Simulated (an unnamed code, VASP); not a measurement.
# HfO2: VASP beside the unnamed code, part 2 of 2

One calculation is typed for both programs; each brings its own data sets. How far apart do they land? The cell is taken from a series of runs on this material, whose earlier steps may have relaxed, scaled, displaced or heated it; both programs get it as it stands.

VASP 6.6.1 and the unnamed code.

So far: The structure; VASP: zone-centre phonons, LDA.

### Step 2. VASP: zone-centre phonons, LDA (continued)

Level of this step: LDA; plane waves and PAW (O, Hf_pv) (VASP).

Numbers of over 12 decimals in the logs are rounded to 6 here.

OUTCAR, selected parts (step 2):

```text
ion  position               nearest neighbor table
   1  0.250  0.250  0.250-   3 2.20   3 2.20   3 2.20   3 2.20
   2  0.750  0.750  0.750-   3 2.20   3 2.20   3 2.20   3 2.20
   3  0.000  0.000  0.000-   2 2.20   2 2.20   1 2.20   2 2.20   1 2.20   1 2.20   2 2.20   1 2.20

  LATTYP: Found a body centered tetragonal cell.
 ALAT       =     3.6428617372
 C/A-ratio  =     1.3583389103

 Subroutine GETGRP returns: Found 16 space group operations
 (whereof 16 operations were pure point group operations)

The static configuration has the point symmetry D_4h.

 Found     59 irreducible k-points:

   k-points           NKPTS =     59   k-points in BZ     NKDIM =     59   number of bands    NBANDS=     17

   dimension x,y,z NGX =    30 NGY =   30 NGZ =   30
   dimension x,y,z NGXF=    60 NGYF=   60 NGZF=   60

   ENCUT  =  600.0 eV  44.10 Ry    6.64 a.u.   7.13  7.13  7.28*2*pi/ulx,y,z

   NELECT =      22.0000    total number of electrons

 k-points in reciprocal lattice and weights: Automatic mesh
   0.00000000  0.00000000  0.00000000       0.002
   0.12500000  0.00000000  0.00000000       0.016
   0.25000000  0.00000000  0.00000000       0.016
   0.37500000 -0.00000000  0.00000000       0.016
   0.50000000  0.00000000  0.00000000       0.008
   0.12500000  0.12500000  0.00000000       0.004
   0.25000000  0.12500000  0.00000000       0.016
   0.37500000  0.12500000  0.00000000       0.016
   0.50000000  0.12500000  0.00000000       0.016
[...]
-0.37500000  0.12500000  0.50000000       0.008
  -0.25000000  0.25000000  0.50000000       0.004

 average (electrostatic) potential at core
       1 -70.7097       2 -70.7097       3 -37.8293

  Total       -4.4540866     -4.4540866     -0.6218737      0.0000000      0.0000000     -0.0000000
  in kB     -217.3516922   -217.3516922    -30.3463578      0.0000000      0.0000000     -0.0000000
  external PRESSURE =    -155.0165807 kB  Pullay stress =       0.0000000 kB

  energy-cutoff  :      600.00
  volume of cell :       32.83
      direct lattice vectors                 reciprocal lattice vectors
     0.000000000  2.575892237  2.474120421    -0.194107499  0.194107499  0.202092023
     2.575892237  0.000000000  2.474120421     0.194107499 -0.194107499  0.202092023
     2.575892237  2.575892237  0.000000000     0.194107499  0.194107499 -0.202092023

 POSITION                                       TOTAL-FORCE (eV/Angst)
 -----------------------------------------------------------------------------------
      1.28795      1.28795      1.23706         0.000000     -0.000000      0.000000
      3.86384      3.86384      3.71118        -0.000000      0.000000     -0.000000
      0.00000      0.00000      0.00000         0.000000      0.000000     -0.000000
 -----------------------------------------------------------------------------------
    total drift:                                0.000000     -0.000000      0.000000

 MACROSCOPIC STATIC DIELECTRIC TENSOR (including local field effects in DFT)
 ------------------------------------------------------
           5.484230     0.000000    -0.000000
           0.000000     5.484230    -0.000000
           0.000000     0.000000     5.210956
 ------------------------------------------------------

 PIEZOELECTRIC TENSOR (including local field effects)  for field in x, y, z        (C/m^2)
          XX          YY          ZZ          XY          YZ          ZX
  --------------------------------------------------------------------------------
  x     0.00000     0.00000     0.00000     0.00000     0.00000     0.00000
  y     0.00000     0.00000     0.00000     0.00000     0.00000     0.00000
  z     0.00000     0.00000     0.00000     0.00000     0.00000     0.00000

 BORN EFFECTIVE CHARGES (including local field effects) (in |e|, cummulative output)
 ---------------------------------------------------------------------------------
 ion    1
    1    -2.81443     0.00000     0.00000
    2     0.00000    -2.81443     0.00000
    3     0.00000     0.00000    -2.68023
 ion    2
    1    -2.81443     0.00000     0.00000
    2     0.00000    -2.81443     0.00000
    3     0.00000     0.00000    -2.68023
 ion    3
    1     5.62886     0.00000     0.00000
    2     0.00000     5.62886     0.00000
    3     0.00000     0.00000     5.36045

 Eigenvectors and eigenvalues of the dynamical matrix
 ----------------------------------------------------

   1 f  =   17.911379 THz   112.540511 2PiTHz  597.459283 cm-1    74.075477 meV
             X         Y         Z           dx          dy          dz
      1.287946  1.287946  1.237060     0.000000    0.000000   -0.707107
      3.863838  3.863838  3.711181    -0.000000   -0.000000    0.707107
      0.000000  0.000000  0.000000    -0.000000   -0.000000    0.000000

   2 f  =   15.724068 THz    98.797235 2PiTHz  524.498461 cm-1    65.029492 meV
             X         Y         Z           dx          dy          dz
      1.287946  1.287946  1.237060     0.552181    0.441697    0.000000
      3.863838  3.863838  3.711181    -0.552181   -0.441697   -0.000000
      0.000000  0.000000  0.000000     0.000000    0.000000    0.000000

   3 f  =   15.724068 THz    98.797235 2PiTHz  524.498461 cm-1    65.029492 meV
             X         Y         Z           dx          dy          dz
      1.287946  1.287946  1.237060     0.441697   -0.552181   -0.000000
      3.863838  3.863838  3.711181    -0.441697    0.552181    0.000000
      0.000000  0.000000  0.000000    -0.000000   -0.000000    0.000000

   4 f  =    5.914798 THz    37.163769 2PiTHz  197.296408 cm-1    24.461626 meV
             X         Y         Z           dx          dy          dz
      1.287946  1.287946  1.237060     0.000000    0.000000   -0.651033
      3.863838  3.863838  3.711181     0.000000    0.000000   -0.651033
      0.000000  0.000000  0.000000     0.000000   -0.000000    0.390272

   5 f  =    5.489540 THz    34.491796 2PiTHz  183.111340 cm-1    22.702902 meV
             X         Y         Z           dx          dy          dz
      1.287946  1.287946  1.237060    -0.000000    0.650630    0.000000
      3.863838  3.863838  3.711181    -0.000000    0.650630    0.000000
      0.000000  0.000000  0.000000     0.000000   -0.391615   -0.000000

   6 f  =    5.489540 THz    34.491796 2PiTHz  183.111340 cm-1    22.702902 meV
             X         Y         Z           dx          dy          dz
      1.287946  1.287946  1.237060     0.650630    0.000000    0.000000
      3.863838  3.863838  3.711181     0.650630    0.000000   -0.000000
      0.000000  0.000000  0.000000    -0.391615   -0.000000    0.000000

   7 f/i=    0.002352 THz     0.014777 2PiTHz    0.078449 cm-1     0.009726 meV
             X         Y         Z           dx          dy          dz
      1.287946  1.287946  1.237060     0.000000    0.000000    0.275964
      3.863838  3.863838  3.711181     0.000000    0.000000    0.275964
      0.000000  0.000000  0.000000     0.000000    0.000000    0.920700

   8 f/i=    0.010196 THz     0.064061 2PiTHz    0.340090 cm-1     0.042166 meV
             X         Y         Z           dx          dy          dz
      1.287946  1.287946  1.237060     0.273057    0.046053   -0.000000
      3.863838  3.863838  3.711181     0.273057    0.046053   -0.000000
      0.000000  0.000000  0.000000     0.907315    0.153025   -0.000000

   9 f/i=    0.010196 THz     0.064061 2PiTHz    0.340090 cm-1     0.042166 meV
             X         Y         Z           dx          dy          dz
      1.287946  1.287946  1.237060     0.046053   -0.273057    0.000000
      3.863838  3.863838  3.711181     0.046053   -0.273057    0.000000
      0.000000  0.000000  0.000000     0.153025   -0.907315    0.000000

 MACROSCOPIC STATIC DIELECTRIC TENSOR IONIC CONTRIBUTION
 ------------------------------------------------------
          51.914459     0.000000    -0.000000
           0.000000    51.914459     0.000000
          -0.000000     0.000000    40.724579
 ------------------------------------------------------

 ELASTIC MODULI CONTR FROM IONIC RELAXATION (kBar)
 Direction    XX          YY          ZZ          XY          YZ          ZX
 --------------------------------------------------------------------------------
 XX          -0.0000      0.0000      0.0000     -0.0000      0.0000     -0.0000
 YY           0.0000     -0.0000      0.0000     -0.0000     -0.0000      0.0000
 ZZ           0.0000      0.0000      0.0000      0.0000      0.0000      0.0000
 XY          -0.0000     -0.0000      0.0000   -165.9380     -0.0000     -0.0000
 YZ           0.0000     -0.0000      0.0000     -0.0000   -159.9437      0.0000
 ZX          -0.0000      0.0000      0.0000     -0.0000      0.0000   -150.7138
 --------------------------------------------------------------------------------

 PIEZOELECTRIC TENSOR IONIC CONTR  for field in x, y, z        (C/m^2)
          XX          YY          ZZ          XY          YZ          ZX
  --------------------------------------------------------------------------------
  x    -0.00000    -0.00000     0.00000    -0.00000    -0.00000    -0.00000
  y    -0.00000     0.00000     0.00000    -0.00000     0.00000     0.00000
  z    -0.00000     0.00000     0.00000     0.00000     0.00000    -0.00000
```

Harder data sets than Hf_pv exist (the GW ones), and pressures, volumes and forces can shift noticeably with them.

### Step 3. The unnamed code: zone-centre phonons, LDA

The unnamed code runs on its PAW soft_1 files.

The same cell, functional (in two slightly different forms) and mesh now go to the unnamed code, which takes its cutoff from its data sets.

input.yaml reads:

```yaml
crystal:
  lattice:
    - [0.0, 2.5758922373, 2.4741204212]
    - [2.5758922373, 0.0, 2.4741204212]
    - [2.5758922373, 2.5758922373, 0.0]
  atoms:
    - { symbol: O, position: [0.25, 0.25, 0.25] }
    - { symbol: O, position: [0.75, 0.75, 0.75] }
    - { symbol: Hf, position: [0.0, 0.0, 0.0] }
kpoints:
  mp_grid: { grid: [8, 8, 8] }
hamiltonian:
  xc: lda
  pseudopotentials: { kind: paw, paw: { folder: soft_1 }, xc_functional: pbe }
scf:
  occupations: { method: fixed }
output:
  eigenvalues: true
phonons:
  method: dfpt
  dielectric: true
  rigid_motions: translations
```

Launch:

```bash
$ dft run input.yaml --threads 8 --pin off --max-ram 20480MiB --backend cpu --events-out ev --progress --plain --runs-dir out
```

The program printed:

```text
Engine: dft, aarch64-unknown-linux-gnu
Pseudopotentials: kind: paw
Pseudopotential: O, paw, valence charge 6, recommended cutoff 420 eV (normal), soft_1/O.paw
Pseudopotential: Hf, paw, valence charge 26, recommended cutoff 420 eV (normal), soft_1/Hf.paw
Functional definition: SPW92
  exchange = slater_x
  correlation = pw_c
Crystal: 3 atoms, lattice volume = 32.833 Å³
Basis set: ecut = 420 eV, 629 PW (Γ), exchange–correlation on 60×60×60 points (8 copies of the dense FFT grid, shifted against one another)
Bands: 23, of which v1, the nominal top of the filled ones, is band 19 counted from 1 (18 counted from 0)
Symmetry: 16 space group operations
k-points: 260 of 512 (irreducible under 1 space group operation, time reversal used)
Non-local potential: O, projectors of the file, l = 0: 2, l = 1: 2, l = 2: 1
Non-local potential: Hf, projectors of the file, l = 0: 3, l = 1: 2, l = 2: 2, l = 3: 3
PAW form: soft (Blöchl's): semilocal exchange-correlation on the pseudo side does not see the compensation charge
PAW frozen core: O, regenerated for the run's functional, and the local potential with it (the file was generated under x = pbe(κ = 0.804, μ = 0.219515), c = pbe(β = 0.066725))
PAW frozen core: Hf, regenerated for the run's functional, and the local potential with it (the file was generated under x = pbe(κ = 0.804, μ = 0.219515), c = pbe(β = 0.066725))
PAW one-centre angular grid: O, 110 points (default); XC on 64 Gauss nodes
PAW one-centre angular grid: Hf, 590 points (default); XC on 64 Gauss nodes
Initial density: superposition of atomic densities (chi_scale 0.1, normalization cell, long waves kept (reshape's long-wave potential 0.00 eV rms))
Initial wavefunctions: pseudopotential atomic-orbital guess
Functional: x = slater, c = lda
SCF iter   1: F=—  HF=-16594.188088 eV  |F-HF|=—  |Δ(HF+E_count)|=         —  Δρ=9.06e-2  dr2=2.01e0  ethr=3.10e-3  ⟨swp⟩=4.1  Hψ=19599  notcnv=0  defer=511
preconditioner: auto → none  [insulator: Δε(μ)=2.399 eV  Ē_g=19.141 eV  n_scr=14 (ndim 8)  ℏωp=38.9 eV  f_vac=0.002  ε∞_Penn≈5.1]
SCF iter   2: F=—  HF=-16593.644208 eV  |F-HF|=—  |Δ(HF+E_count)|=   5.44e-1  Δρ=4.04e-2  dr2=4.89e-1  ethr=3.10e-3  ⟨swp⟩=2.2  Hψ=14093  notcnv=0  defer=470
SCF iter   3: F=—  HF=-16593.523302 eV  |F-HF|=—  |Δ(HF+E_count)|=   1.21e-1  Δρ=2.58e-2  dr2=1.14e-1  ethr=1.29e-3  ⟨swp⟩=2.0  Hψ=10388  notcnv=0  defer=520
SCF iter   4: F=—  HF=-16593.508465 eV  |F-HF|=—  |Δ(HF+E_count)|=   1.48e-2  Δρ=9.89e-3  dr2=1.59e-2  ethr=2.99e-4  ⟨swp⟩=2.0  Hψ=8512  notcnv=0  defer=520
SCF iter   5: F=—  HF=-16593.507223 eV  |F-HF|=—  |Δ(HF+E_count)|=   1.24e-3  Δρ=3.39e-3  dr2=1.49e-3  ethr=4.18e-5  ⟨swp⟩=2.0  Hψ=11474  notcnv=0  defer=520
SCF iter   6: F=—  HF=-16593.507469 eV  |F-HF|=—  |Δ(HF+E_count)|=   2.46e-4  Δρ=4.64e-4  dr2=2.33e-5  ethr=3.92e-6  ⟨swp⟩=2.9  Hψ=11320  notcnv=0  defer=520
SCF iter   7: F=—  HF=-16593.507488 eV  |F-HF|=—  |Δ(HF+E_count)|=   1.87e-5  Δρ=4.01e-5  dr2=1.90e-7  ethr=6.13e-8  ⟨swp⟩=2.7  Hψ=10695  notcnv=0  defer=25
SCF iter   8: F=—  HF=-16593.507487 eV  |F-HF|=—  |Δ(HF+E_count)|=   7.31e-7  Δρ=3.23e-6  dr2=1.19e-9  ethr=5.00e-10  ⟨swp⟩=2.2  Hψ=11121  notcnv=0  defer=5
SCF iter   9: F=-16593.507487 eV  HF=-16593.507487 eV  |F-HF|=3.27e-11  |Δ(HF+E_count)|=  8.73e-11  Δρ=1.57e-7  dr2=4.38e-12  ethr=1.00e-12  ⟨swp⟩=8.7  Hψ=41472  notcnv=0
SCF 1 converged in 9 iterations: F = -16593.507487 eV  dr2 = 4.38e-12
  greatest PAW one-centre occupation: 0.999 electrons in one spin orbital (limit 2), on the Hf atom at site 2 (counted from 0), in its partial waves of l = 3
NSCF: frozen V_eff on 3 k-points
DFPT response loops at Γ: preconditioner auto → none (the input reference at scf.mixing.eps_inf says where Resta's filter doesn't serve); β = 0.50; Broyden in place of MSR1
SCF converged after 9 iterations
Free energy (F): -16593.507487 eV
Harris-Foulkes:  -16593.507487 eV  (|F-HF|=3.27e-11)
Internal energy: -16593.507487 eV  (E = F + TS)
E sigma→0 (E₀):  -16593.507487 eV
Fermi energy:    14.582827 eV
--- Per-component energies (eV) ---
  E_band       = -13.383463
  E_kinetic    = 739.192839
  E_local      = -7012.100411  (includes V_loc(G=0)·N_el)
  E_nonlocal   = 186.339025
  E_hartree    = 3333.015884
  E_xc         = -404.514482
  E_vxc        = -435.237112  (∫ρ·V_xc dr)
  E_paw        = -7759.633994  (= ΣΔE_a)
  E_vpaw       = -157.611220  (= ΣTr[D̂ρ^β])
  E_aug_tail   = 0.001855  (compensation charges beyond the density's cutoff)
  E_ewald      = -5678.459134
  E_core_change = 2.650931  (= ΣΔE_core)
  E_smearing   = -0.000000  (= −TS)
  E_closure    = 0.000000  (closes the sum)
  Σ components = -16593.507487   (vs F -16593.507487, Δ=0.00e0)
--- Band table (eV; the first three rows and the last of 260) ---
  k-point 0: bands = [... 15 lower, 8.9068, 13.4898, 13.4898, 14.0322, 17.7336, 18.0566, 19.9316, 24.5033]
  k-point 1: bands = [... 15 lower, 9.3236, 13.0801, 13.2079, 13.6685, 18.0609, 18.3396, 20.5148, 23.8169]
  k-point 2: bands = [... 15 lower, 10.3138, 12.2304, 12.7210, 13.0244, 18.5912, 18.7085, 21.1238, 23.2715]
  k-point 259: bands = [... 15 lower, 11.1687, 11.5431, 12.4157, 12.4802, 18.5956, 18.7618, 21.1017, 22.9906]
--- Phonons (Γ-DFPT): 4 representative perturbations + reference, on 260 of 512 k-points (Σ response iterations 18) ---
  k mesh reduced under 1 symmetry operation, with k and −k counted as one. Each operation leaves every solved perturbation unchanged. A smaller set is not considered because the run solves the response to a homogeneous field
  ASR residual: 5.330e-5 → 0.000e0 eV/Å²; symmetrization residual: 9.874e-7 eV/Å²
  ASR residual per site (eV/Å²): 5.33e-5 5.33e-5 5.31e-5
  Γ frequencies (cm⁻¹): 0.00 0.00 0.00 188.99 188.99 201.87 528.40 528.40 599.57
  ε∞ (high-frequency dielectric tensor):
        5.529538     0.000000     0.000000
       -0.000000     5.529538     0.000000
        0.000000     0.000000     5.251620
  ε⁰ (static dielectric tensor: ions relaxed, cell fixed):
       55.198863     0.000000     0.000000
        0.000000    55.198863     0.000000
        0.000000     0.000000    44.635247
  ε⁰ − ε∞ (ionic part):
       49.669325     0.000000     0.000000
        0.000000    49.669325     0.000000
        0.000000     0.000000    39.383627
  softest optical mode at Γ: 188.99 cm⁻¹; the repairs (sum rule, projections) moved no ω² at Γ by more than (1.03 cm⁻¹)²
  Born effective charges Z* (e; rows j = field, columns β = displacement):
    site 0:
        -2.83368   -0.00000    0.00000
         0.00000   -2.83368    0.00000
         0.00000    0.00000   -2.69520
    site 1:
        -2.83368   -0.00000    0.00000
         0.00000   -2.83368    0.00000
         0.00000    0.00000   -2.69520
    site 2:
         5.66737    0.00000   -0.00000
        -0.00000    5.66737   -0.00000
        -0.00000   -0.00000    5.39041
  Z* charge neutrality: 2.407e-5 e pre-enforcement
  k-mesh period / interband length: 28.6 Å / 1.39 Å = 20.51 at k = (0.0000, 0.0000, 0.0000), direct gap 3.701 eV — 14 or more, which is no proof of convergence
  optical modes at Γ without the LO–TO term, one row a degenerate level:
      ω (cm⁻¹)  modes    IR ((D/Å)²/amu)
        188.99      2            54.6194
        201.87      1            24.7057
        528.40      2             0.0000
        599.57      1             0.0000
  optical modes at Γ + LO–TO along q̂ = [1.0000, 0.0000, 0.0000]:
      ω (cm⁻¹)  modes    IR ((D/Å)²/amu)
        188.99      1            27.3097
        201.87      1            24.7057
[...]
optical modes at Γ + LO–TO along q̂ = [0.0000, 1.0000, 0.0000]:
      ω (cm⁻¹)  modes    IR ((D/Å)²/amu)
[...]
201.87      1            24.7057
        528.40      2             0.0000
        597.12      1            27.3097
        599.57      1             0.0000
  optical modes at Γ + LO–TO along q̂ = [0.0000, 0.0000, 1.0000]:
      ω (cm⁻¹)  modes    IR ((D/Å)²/amu)
        188.99      2            54.6194
        528.40      2             0.0000
        588.52      1            24.7057
        599.57      1             0.0000
```

Run time: 47 s. Hardware: 8 threads of Arm Neoverse N1, shared host; peak memory 1 GiB.

### Step 4. Differences

Known differences besides the potentials themselves: the two LDA forms differ slightly; fixed occupations in the unnamed code, narrow Gaussian smearing in VASP; the data sets hold 38 valence electrons in the unnamed code (on its PAW soft_1 files) and 22 in VASP; the cutoff is 420 eV in the unnamed code and 600 eV in VASP; VASP's log shows a relativistic correction to its local exchange, the unnamed code's none. Total energies have different zeros and are not compared.

Compared:

```
                                     quantity  unnamed  VASP  difference
                                        ε∞ xx    5.53   5.48     +0.83 %
                                        ε∞ yy    5.53   5.48     +0.83 %
                                        ε∞ zz    5.25   5.21     +0.78 %
 Born charge of O1 (mean of the diagonal) (e)   -2.79  -2.77       -0.02
Born charge of Hf3 (mean of the diagonal) (e)    5.58   5.54       +0.04
                   optical mode 1 to 2 (cm⁻¹)   189.0  183.1     +3.21 %
                        optical mode 3 (cm⁻¹)   201.9  197.3     +2.32 %
                   optical mode 4 to 5 (cm⁻¹)   528.4  524.5     +0.74 %
                        optical mode 6 (cm⁻¹)   599.6  597.5     +0.35 %
```

Modes are paired by rising frequency, not by their patterns, so a pair may set unlike modes beside each other; they are those without the splitting of longitudinal modes.

### Step 5. What came out

```
r.m.s. difference of the optical zone-centre modes, each program's sorted by frequency (zone-centre phonons, LDA) : 4.6 cm⁻¹
difference in optical mode 1 to 2 (zone-centre phonons, LDA)                                                      : +3.2 %
```

The r.m.s. difference of the optical zone-centre modes, each program's sorted by frequency is 4.6 cm⁻¹ (zone-centre phonons, LDA). The data sets hold unlike numbers of valence electrons (38 in the unnamed code and 22 in VASP), so part of the differences may come from the potentials. Among the rows given in per cent, the largest difference of the zone-centre phonons, LDA pair is in optical mode 1 to 2, +3.2 %. How closely two codes agree says nothing of how well the functional describes the real material.

[Lines on the potential files, build, host, timing and source positions are cut from VASP's logs without a mark.]

[Logs are printed without paths, hosts, clocks, repeated set-up lines and the standing remarks that a program may print on its own settings, such as how far it seeks lower states.]

[Hosts, paths, dates, database ids (printed as entryN), source tags and the programs' standing remarks are cut or masked in the printed files.]

[VASP runs that did not converge can be left out without a line of their own.]
